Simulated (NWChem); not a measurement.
|  | SMILES | formula | geometry optimised at |
|---|---|---|---|
| A | F[SiH2][C@H](F)[SiH3] | CH6F2Si2 | PBE0/def2-SVP |
| B | [OH][Ga]([OH])[F] | GaH2O2F | PBE0/def2-SVP |
| C | C(O)C1CC1 | C4H8O | PBE-D3(BJ)/def2-SVP |
| D | [OH][Ga]([F])[Br] | GaHOBrF | PBE0/def2-SVP |

Rank by dipole moment, lowest first, as NWChem gives it at Hartree-Fock/aug-pcseg-1. Flexible species stand in one conformer each, which need not be the lowest.

D (0.94 D), C (1.70 D), B (1.96 D), A (2.32 D)
